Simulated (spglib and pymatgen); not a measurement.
## KNaSO₄ in P-3m1

Space group P-3m1 (No. 164); a = 5.6838 Å, b = 5.6838 Å, c = 7.2596 Å, α = 90.00°, β = 90.00°, γ = 120.00°

| atom | site | symmetry | x | y | z |
|---|---|---|---|---|---|
| K | 2d | 3m. | 0.6667 | 0.3333 | 0.3357 |
| Na | 1b | -3m. | 0.0000 | 0.0000 | 0.5000 |
| Na | 1a | -3m. | 0.0000 | 0.0000 | 0.0000 |
| S | 2d | 3m. | 0.3333 | 0.6667 | 0.2155 |
| O | 6i | .m. | 0.1901 | 0.3802 | 0.2886 |
| O | 2d | 3m. | 0.3333 | 0.6667 | 0.0138 |

Q: How many optical modes are there at Γ, of which symmetry, and which show in IR and Raman spectra?

A: Point group -3m, 14 atoms in the primitive cell, 42 modes. Γ = 5A1g + A2g + 6Eg + A1u + 7A2u + 8Eu. Acoustic: A2u + Eu. IR active: 6A2u + 7Eu. Raman active: 5A1g + 6Eg. Silent: A2g + A1u. (Labels as in phonopy's character tables, standard setting.)

Q: State what symmetry allows for the dielectric, piezoelectric and elastic tensors.

A: 
- Point group = -3m
- Centre of inversion = yes
- Chiral (Sohncke) group = no
- Spontaneous polarisation = forbidden
- Dielectric tensor = 2 independent; non-zero ε11, ε22, ε33
- Piezoelectric tensor = all zero
- Elastic tensor = 6 independent; non-zero C11, C12, C13, C14, C22, C23, C24, C33, C44, C55, C56, C66

(Cartesian frame: a along x, b in the xy plane; Voigt indices.)

Structure: Materials Project mp-555552, relaxed with DFT. (spglib and pymatgen; tolerance 0.01 Å.)
